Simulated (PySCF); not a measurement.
Precursor series Nb Cl-OH. Gas-phase values, no solvent. One relaxed conformer stands for each flexible species; it need not be the lowest. In the def2 sets, heavy atoms carry core potentials. All members: neutral, multiplicity 1. Level: TPSSh-D3(BJ)/def2-TZVP // BP86-D3(BJ)/def2-SVP (PySCF), beside PBE-D3(BJ)/def2-TZVP // BP86-D3(BJ)/def2-SVP (PySCF) at the same geometries.  Orbital energies are measured against the vacuum level.

```json
[
 {"species": "[Nb(Cl)5]", "LUMO, PBE (eV)": "-5.03", "LUMO, TPSSh-D3(BJ) (eV)": "-4.82"},
 {"species": "[Nb(Cl)3(OH)2]", "LUMO, PBE (eV)": "-3.46", "LUMO, TPSSh-D3(BJ) (eV)": "withheld"},
 {"species": "[Nb(Cl)(OH)4]", "LUMO, PBE (eV)": "-3.25", "LUMO, TPSSh-D3(BJ) (eV)": "-2.91"},
 {"species": "[Nb(Cl)2(OH)3]", "LUMO, PBE (eV)": "-3.21", "LUMO, TPSSh-D3(BJ) (eV)": "-2.89"},
 {"species": "[Nb(OH)5]", "LUMO, PBE (eV)": "-2.52", "LUMO, TPSSh-D3(BJ) (eV)": "-2.15"}
]
```

**Question.** Fit y = a + b·x, y being the LUMO at the first level, to the 4 complete rows by least squares, with x = the PBE value in eV. Give a, b and the rms residual, and predict the withheld value.

**Answer.** Means of the 4 rows: x̄ = -3.5025, ȳ = -3.1925 eV. Σ(x − x̄)² = 3.4479 and Σ(x − x̄)(y − ȳ) = 3.6701, so b = 1.064 and a = ȳ − b·x̄ = 0.534 eV. The rms residual is 0.008 eV. At x = -3.46 the line gives -3.15 eV. The run for [Nb(Cl)3(OH)2] gave -3.20 eV, so the line is off by 0.05 eV, more than twice the rms residual.

Codes: PySCF.
